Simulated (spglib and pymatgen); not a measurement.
A powder of YPt$_{2}$ is cubic.

Simulated powder pattern, Ag Kα, λ = 0.560885 Å (kinematic, ideal powder, no thermal factors, no anomalous dispersion; the 18 strongest lines at most, above 1 %, up to 2θ = 30°):

```json
[
 {"2θ (°)": "7.28", "I/Imax (%)": "40"},
 {"2θ (°)": "11.90", "I/Imax (%)": "9.1"},
 {"2θ (°)": "13.97", "I/Imax (%)": "100"},
 {"2θ (°)": "14.59", "I/Imax (%)": "68"},
 {"2θ (°)": "16.86", "I/Imax (%)": "21"},
 {"2θ (°)": "18.39", "I/Imax (%)": "13"},
 {"2θ (°)": "20.69", "I/Imax (%)": "4.0"},
 {"2θ (°)": "21.96", "I/Imax (%)": "38"},
 {"2θ (°)": "23.93", "I/Imax (%)": "39"},
 {"2θ (°)": "25.05", "I/Imax (%)": "11"},
 {"2θ (°)": "26.81", "I/Imax (%)": "1.8"},
 {"2θ (°)": "27.82", "I/Imax (%)": "14"},
 {"2θ (°)": "28.14", "I/Imax (%)": "31"},
 {"2θ (°)": "29.42", "I/Imax (%)": "5.5"}
]
```

**Question.** Index the lines and give the lattice centring and cell parameters.

**Answer.** With 1/d² = (h² + k² + l²)/a², the values of sin²θ stand in the ratios 3 : 8 : 11 : 12 : 16 : 19 : 24 : 27 : 32 : 35 : 40 : 43 : 44 : 48. Centring F, a = 7.651 Å, b = 7.651 Å, c = 7.651 Å, α = 90.00°, β = 90.00°, γ = 90.00°. Lines: 7.28° (111), 11.90° (220), 13.97° (311), 14.59° (222), 16.86° (400), 18.39° (331), 20.69° (422), 21.96° (511)+(333), 23.93° (440), 25.05° (531), 26.81° (620), 27.82° (533), 28.14° (622), 29.42° (444). The structure behind the pattern has space group Fd-3m, origin choice 1 (No. 227); the lines alone need not fix it.

Coordinates from mp-2674 of the Materials Project (computed, not measured). Worked out with spglib and pymatgen to 0.01 Å.
